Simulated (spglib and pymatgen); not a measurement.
Space group Immm (No. 71); a = 4.1647 Å, b = 6.5740 Å, c = 13.5544 Å, α = β = γ = 90.00°

```csv
atom,site,symmetry,x,y,z
Yb,4j,mm2,0.0000,0.5000,0.1322
Yb,2a,mmm,0.0000,0.0000,0.0000
Si,4i,mm2,0.0000,0.0000,0.2182
Si,4h,m2m,0.0000,0.1781,0.5000
Cu,8l,m..,0.0000,0.3083,0.3305
```

List the spots of the zero-order Laue zone for the beam along [010].

one of each Friedel pair, out to 0.71 1/Å (kinematic intensities, thin crystal, no double diffraction; above 0.5 % of the strongest):

```
hkl     g (1/Å)  d (Å)  I (%)
------  -------  -----  -----
101       0.251  3.981    2.6
1 0 -1    0.251  3.981    2.6
105       0.440  2.272    5.0
1 0 -5    0.440  2.272    5.0
006       0.443  2.259     44
200       0.480  2.082    100
204       0.564  1.774    0.9
2 0 -4    0.564  1.774    0.9
107       0.570  1.756    0.7
1 0 -7    0.570  1.756    0.7
008       0.590  1.694    8.3
206       0.653  1.531     23
2 0 -6    0.653  1.531     23
109       0.706  1.416     18
1 0 -9    0.706  1.416     18
```

Structure: Materials Project mp-1205488, relaxed with DFT. By spglib and pymatgen, symprec 0.01 Å.
